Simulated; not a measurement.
Unnamed-code run on NaHF2 (C2, 4 atoms in the cell): self-consistent single point.

Method of the run: HSE06, default PAW files made with PBE (plane waves; the unnamed code).

```xyz
4
Lattice="2.6340 -2.4923 0.0000 2.6340 2.4923 0.0000 -0.4542 0.0000 3.2112" Properties=species:S:1:pos:R:3 pbc="T T T"
Na     2.6340    -1.4020     0.0000
H      2.4070     1.9831     1.6056
F      0.8522    -0.3148     1.9617
F      3.9617    -0.3148     1.2495
```

Reference input (self-consistent single point, DFT, HSE06, plane waves, default PAW files made with PBE): basis.ecutwfc = 420 eV; kpoints.mp_grid.grid = 5 5 6; hamiltonian.xc = hse06; hamiltonian.pseudopotentials = {kind: paw} (the program's default PAW files); scf.occupations.method = fermi_dirac; scf.occupations.width = 0.05 eV. This run's input differs from it in these lines:

Input for the unnamed code:
```diff
@@ -11,3 +11,3 @@
 basis:
-  ecutwfc: 420.0 eV
+  ecutwfc: 485.0 eV
 kpoints:
```

Output (repeated stretches shortened):

```
   [... inner SCF lines left out ...]
SCF 1 stopped early in 2 iterations: F = -3121.852924 eV  dr2 = 1.10e-4
Functional: x = pbe(κ = 0.804, μ = 0.2195149727645171) + 0.25 (exact − pbe) at short range (hse, ω = 0.20786987370883472 Å⁻¹), c = pbe(β = 0.06672455060314922); HSE06 as pw.x's `hse` composes it (authors' and Libxc's form: `xc: wpbeh`)
Exchange kernel: α = 0.2500, screened, ω = 0.2079 Å⁻¹, Wigner–Seitz truncation, v(0) = 1043.3639 eV·Å³, q-mesh 5×5×6, nearest image of the exchange supercell L = 18.13 Å, pair-density grid 20×20×20, without the augmentation charges, whose exchange [...]
SCF 2 stopped early in 6 iterations: F = -3121.671222 eV  dr2 = 2.12e-7
hybrid outer 1: dexx = +6.284e-3 eV, tail = 1.28e-5 eV
Exchange kernel: α = 0.2500, screened, ω = 0.2079 Å⁻¹, Wigner–Seitz truncation, v(0) = 1043.3639 eV·Å³, q-mesh 5×5×6, nearest image of the exchange supercell L = 18.13 Å, pair-density grid 20×20×20, without the augmentation charges, whose exchange [...]
SCF 3 converged in 4 iterations: F = -3121.671306 eV  dr2 = 2.66e-10
hybrid outer 2: dexx = +2.064e-7 eV, tail = 6.32e-9 eV, Δε = 2.12e-3 eV (about 5.45e-5 eV left of the loop's levels), ΔF = 3.92e-3 eV/Å (tail 4.57e-4)
hybrid SCF converged: 2 outer / 10 inner (+2 warm-up), last move |dexx| = 2.06e-7 eV, tail = 6.32e-9 eV
Stability not checked (fock_operator)
Free energy (F): -3121.671306 eV
Frozen-core exchange: fock
Internal energy: -3121.671306 eV  (E = F + TS)
E sigma→0 (E₀):  -3121.671306 eV
Fermi energy:    2.462414 eV
--- Forces (eV/Å), atoms counted from 1 ---
  atom   1  Na     0.00000000     0.04143683     0.00000000
  atom   2  H      0.00000000     0.25514449     0.00000000
  atom   3  F     -0.81882658    -0.14815941    -0.22799549
  atom   4  F      0.81882658    -0.14815941     0.22799549
--- Stress (GPa, compression-positive) ---
       -2.894388       0.000000       0.168817
        0.000000       9.673898       0.000000
        0.168816       0.000000       3.363734
  P = ⅓ Tr σ = 3.3811 GPa (33.811 kbar)
  The stress holds the Pulay correction. Without it, at fixed plane waves, as pw.x and ABINIT print it: P = 3.2938 GPa
```

The run converged, with 12 iterations in all over 3 SCF loops. Against the reference run the free energy goes down by 1.4 meV/atom, the pressure hardly changes (3.40 to 3.38 GPa), the largest force moves little (0.859 to 0.863 eV/Å) and the gap on the mesh stays at 8.748 eV.

The starting cell comes from a database of computed structures (which also holds hypothetical and non-ambient phases and stackings), without a prior relaxation at this level. Its lattice was rescaled by a random factor within 2.5 % of one. The unnamed code's pressure includes its estimate of the finite-basis (Pulay) stress.

Cost on one core of a shared machine: roughly 2 min.
